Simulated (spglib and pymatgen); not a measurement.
## PrNi structure problem

```yaml
crystal:
  lattice:
    - [1.91909, -5.33190, 0.00000]
    - [1.91909, 5.33190, 0.00000]
    - [0.00000, 0.00000, 4.32396]
  atoms:
    - { symbol: Pr, position: [0.63696, 0.36304, 0.75000] }
    - { symbol: Pr, position: [0.36304, 0.63696, 0.25000] }
    - { symbol: Ni, position: [0.93070, 0.06930, 0.75000] }
    - { symbol: Ni, position: [0.06930, 0.93070, 0.25000] }
```

### Question
Compute the reciprocal basis b1, b2, b3 (a_i·b_j = 2π δ_ij).

### Answer
rows in 1/Å:
```
 1.6370  -0.5892   0.0000
 1.6370   0.5892   0.0000
 0.0000   0.0000   1.4531
```

Zone volume 2.803 Å⁻³.

### Question
Reduce the Γ-centred 10×10×8 Monkhorst–Pack mesh by symmetry and time reversal: how many points are left?

### Answer
155 of 800.

Structure: Materials Project mp-11799, relaxed with DFT. Worked out with spglib and pymatgen to 0.01 Å.
